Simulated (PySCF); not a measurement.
Gas-phase reaction: 2 CH3SH + C4H8 (cis-2-butene) = 2 CS + 4 CH4

Energies from PySCF, thermal terms from the rigid-rotor harmonic-oscillator model, ideal gas at 1 bar. † marks an energy on the PBE0/def2-TZVP geometry and frequencies; other levels use their own. MP2 and CCSD(T) freeze the core. 6-31G* has spherical d functions here. All species are closed-shell singlets. B3LYP is the form with VWN-RPA correlation. MP2 isn't extrapolated to the basis-set limit. CCSD(T) isn't extrapolated to the basis-set limit. Warning, large T1 diagnostic: CS (CCSD(T)/def2-SVP†).

MP2/def2-TZVPP† gives ΔH°(298 K) = 320 kJ.

Q: What do PBE/def2-TZVP†, CCSD(T)/def2-SVP†, B3LYP/6-31G* give?

A: PBE/def2-TZVP†: 355 kJ; CCSD(T)/def2-SVP†: 280 kJ; B3LYP/6-31G*: 321 kJ. For scale, ΔH°(298 K) is 320 kJ at this level, 338 kJ at ωB97M-V/def2-TZVP†, and runs from 252 to 507 kJ over the 19 levels computed.
